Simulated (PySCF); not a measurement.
Gas-phase reaction: 6 AsH₂ = 4 AsH₃ + As₂

Computed with PySCF and rigid-rotor harmonic-oscillator thermochemistry at 1 bar. † marks an energy on the PBE0/def2-TZVP geometry and frequencies; other levels use their own. CCSD(T) freezes the core. 6-31G* has spherical d functions here. Open shells (unrestricted): AsH₂ (multiplicity 2); the rest are closed-shell singlets. B3LYP is the form with VWN-RPA correlation. As: all electrons, no relativistic terms. AsH₂: computed as isolated molecules; such fragments, hydroxides, amides, oligomers or adducts are transient or little studied in the gas. CCSD(T) isn't extrapolated to the basis-set limit.

```
level                ΔH°(298 K), kJ
-------------------  --------------
B3LYP/6-31G*             (withheld)
B3LYP/def2-TZVP†         (withheld)
CCSD(T)/def2-TZVPP†            -496
M06-2X/def2-TZVP†              -400
PBE0/def2-QZVP†          (withheld)
PBE0/def2-TZVP                 -460
```

What belongs in the gaps?


- B3LYP/6-31G*, ΔH°(298 K), kJ: -460
- B3LYP/def2-TZVP†, ΔH°(298 K), kJ: -464
- PBE0/def2-QZVP†, ΔH°(298 K), kJ: -457
